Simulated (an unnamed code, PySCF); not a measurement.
C₂HF₄, charge +1, multiplicity 1. Atoms are numbered in the order given.

```xyz
7

F      1.3662    -0.0475     1.0574
C      0.7269     0.0488     0.0000
F      1.3662    -0.0475    -1.0574
C     -0.7899     0.3563     0.0000
F     -1.2960    -0.1692     1.1025
F     -1.2960    -0.1692    -1.1025
H     -0.8855     1.4698     0.0000
```
Charge +1, spin multiplicity 1.

The structure is a stationary point at r2SCAN-D4/def2-SVP. The spin state was assumed, not searched. The isomer is the one that the SMILES or the coordinates give; other isomers of the formula were not compared. Other conformers were not sampled.

Vertical ionisation energy (IE) and electron affinity (EA) in eV. Rows of orbital energies are one-electron estimates. Where ΔSCF, EOM or ADC give a negative EA the extra electron is unbound and the value depends on the basis.

```tsv
level	IE	EA
−ε(HOMO), −ε(LUMO), ωB97X/def2-TZVP (PySCF)	?	?
ΔSCF, PBE0/def2-SVPD (unnamed code), final states of multiplicity 2 and 2	20.04	8.29
```

Task: Complete the blanks. (Estimate from the structure and the level; the computed values follow.)

Result: 
- −ε(HOMO), −ε(LUMO), ωB97X/def2-TZVP (PySCF), IE: 19.59
- −ε(HOMO), −ε(LUMO), ωB97X/def2-TZVP (PySCF), EA: 8.24

Task: What vertical singlet–triplet gap does ΔSCF give with PBE0/def2-SVPD (unnamed code)? (An estimate is asked for; the answer gives what the named calculation found.)

Result: 4.53 eV (triplet above singlet where positive).
